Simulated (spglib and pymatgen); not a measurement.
# Mn₅SiB₂: one structure

```yaml
crystal:
  lattice:
    - [-2.77932, 2.77932, 5.16472]
    - [2.77932, -2.77932, 5.16472]
    - [2.77932, 2.77932, -5.16472]
  atoms:
    - { symbol: Mn, position: [0.50000, 0.50000, 0.00000] }
    - { symbol: Mn, position: [0.00000, 0.00000, 0.00000] }
    - { symbol: Mn, position: [0.52967, 0.02967, 0.83354] }
    - { symbol: Mn, position: [0.47033, 0.97033, 0.16646] }
    - { symbol: Mn, position: [0.02967, 0.19613, 0.50000] }
    - { symbol: Mn, position: [0.97033, 0.80387, 0.50000] }
    - { symbol: Mn, position: [0.19613, 0.69613, 0.16646] }
    - { symbol: Mn, position: [0.80387, 0.30387, 0.83354] }
    - { symbol: Mn, position: [0.69613, 0.52967, 0.50000] }
    - { symbol: Mn, position: [0.30387, 0.47033, 0.50000] }
    - { symbol: Si, position: [0.25000, 0.25000, 0.00000] }
    - { symbol: Si, position: [0.75000, 0.75000, 0.00000] }
    - { symbol: B, position: [0.87900, 0.37900, 0.25800] }
    - { symbol: B, position: [0.12100, 0.62100, 0.74200] }
    - { symbol: B, position: [0.37900, 0.12100, 0.50000] }
    - { symbol: B, position: [0.62100, 0.87900, 0.50000] }
```

Question: Compute the reciprocal basis b1, b2, b3 (a_i·b_j = 2π δ_ij).

Answer: rows in 1/Å:
```
0.0000  1.1303  0.6083
1.1303  0.0000  0.6083
1.1303  1.1303  0.0000
```

Zone volume 1.554 Å⁻³.

Question: Reduce the Γ-centred 8×8×8 Monkhorst–Pack mesh by symmetry and time reversal: how many points are left?

Answer: 59 of 512.

Coordinates from mp-1189157 of the Materials Project (computed, not measured). (spglib and pymatgen; tolerance 0.01 Å.)
